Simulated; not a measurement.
**Sensitivity of a calculation on Ta (Pm-3m, 1 atom in the cell) to its settings**

```
CELL_PARAMETERS angstrom
      2.72829     0.00000     0.00000
      0.00000     2.72829     0.00000
      0.00000     0.00000     2.72829
ATOMIC_POSITIONS crystal
  Ta 0.00000 0.00000 0.00000
```

Base run A: the program with PBE, self-consistent single point.

Its settings: basis.ecutwfc = 30.9 Ry; kpoints.mp_grid.grid = 16 16 16; hamiltonian.xc = pbe; hamiltonian.pseudopotentials = {kind: paw}, with the files named one by one; scf.occupations.method = cold; scf.occupations.width = 0.0147 Ry.

The starting cell was generated: these elements placed on a structure prototype, without a prior relaxation; it need not be a known phase or ordering of this composition. Spin polarisation is off. The program's pressure includes its estimate of the finite-basis (Pulay) stress.

ΔF is the free energy per atom less that of run A. A dash stands where there is no value to compare (another energy zero or no entropy term, no result, no spin, no clean gap, or a mesh too coarse for one). Absolute energies have different zeros for different potentials, functionals, Hubbard and dispersion terms and are not compared across them.

Runs C sample the zone with one or two k-points, far too few for so small a cell.

Run A gave: pressure (GPa) 2.68; k-points 165; valence electrons 13.

Runs:
- B: hamiltonian.xc: pbe → blyp; hamiltonian.pseudopotentials: {kind: paw}, with the files named one by one → {kind: paw} (the program's default PAW files) [BLYP]
- C: 3 x 3 x 1 supercell at the zone centre alone; kpoints.mp_grid.grid: 16 16 16 → 1 1 1
- D: scf.convergence.dr2_threshold: default (1e-07 eV) → 0.001 eV
- E: scf.occupations.width: 0.0147 Ry → 0.0073 Ry
- F: scf.occupations.width: 0.0147 Ry → 0.022 Ry
- G: scf.mixing.preconditioner: default (the program chose none) → kerker; scf.mixing.q_tf: default → 3
- H: scf.mixing.algorithm: default (the program chose MSR1) → broyden; scf.mixing.beta: default → 0.02
- I: scf.mixing.algorithm: default (the program chose MSR1) → broyden; scf.mixing.ndim: default → 20

Question: What does run F change against A?

Answer: The free energy rises by 4.4 meV/atom and the pressure goes from 2.68 to 2.56 GPa.

Question: What does run B change against A?

Answer: The pressure goes from 2.68 to 8.30 GPa.

```tsv
run	ΔF (meV/atom)	pressure (GPa)	k-points	valence electrons
A	0.00	2.68	165	13
B	–	8.30	165	13
C	-2068.2	16.36	1	117
D	0.00	2.67	165	13
E	-3.3	2.71	165	13
F	4.4	2.56	165	13
G	0.00	2.68	165	13
H	0.00	2.68	165	13
I	0.00	2.68	165	13
```

Keys are those of the program.
